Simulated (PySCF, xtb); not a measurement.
ReO3Cl, SMILES [O]=[Re](=[O])(=[O])[Cl], multiplicity 1.

Harmonic wavenumbers (cm⁻¹) from GFN2-xTB (xtb) at its own minimum, in rising order: 174, 175, 210, 261, 261, 383, 858, 909, 909.

What does PBE-D3(BJ)/def2-SVP run with PySCF give at its own minimum? (Estimate from the structure and the level; the computed values follow.)

177, 177, 290, 336, 336, 421, 972, 972, 998. Paired by order, the mean absolute difference is 60 cm⁻¹ and the zero-point energies are 5.9 and 6.7 kcal/mol.
